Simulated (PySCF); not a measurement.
Gas-phase reaction: 2 B(OH)3 + 3 O2 + 4 B → 2 (HBO2)3

Energies from PySCF (xtb for GFN2), thermal terms from the rigid-rotor harmonic-oscillator model, ideal gas at 1 bar. S°(298 K) at PBE0/def2-TZVP differs from the NASA 1993 table for (HBO2)3 (+10 J/mol/K); whether the harmonic model or the table's entry is off was not settled. † marks an energy on the PBE0/def2-TZVP geometry and frequencies; other levels use their own. Open shells (unrestricted): O2 (multiplicity 3), B (multiplicity 2, electronic degeneracy 6); the rest are closed-shell singlets. GFN2 has no spin-polarisation term. Spin-orbit splitting is ignored; it lowers the true energy and changes the entropy of B. The harmonic model lacks anharmonicity and excited electronic states, which grow with temperature; levels with a mode under 35 cm⁻¹ are left out. Internal rotation in B(OH)3, (HBO2)3 is treated as a harmonic vibration of one conformer, which makes the entropy rough.

```tsv
level	ΔE electronic, kJ	ΔH°(298 K), kJ	ΔS°(298 K), J/K	ΔG°(600 K), kJ
GFN2-xTB	-6235	-6176	-1047	-5545
HF/def2-TZVP†	-4333	-4262	-1054	-3627
M06-2X/def2-TZVP†	-4945	-4874	-1054	-4239
PBE/def2-TZVP†	-4732	-4662	-1054	-4026
ωB97M-V/def2-TZVP†	-4858	-4788	-1054	-4152
```
ΔH° is lowest at GFN2-xTB and highest at HF/def2-TZVP†. No reference value is set beside these.
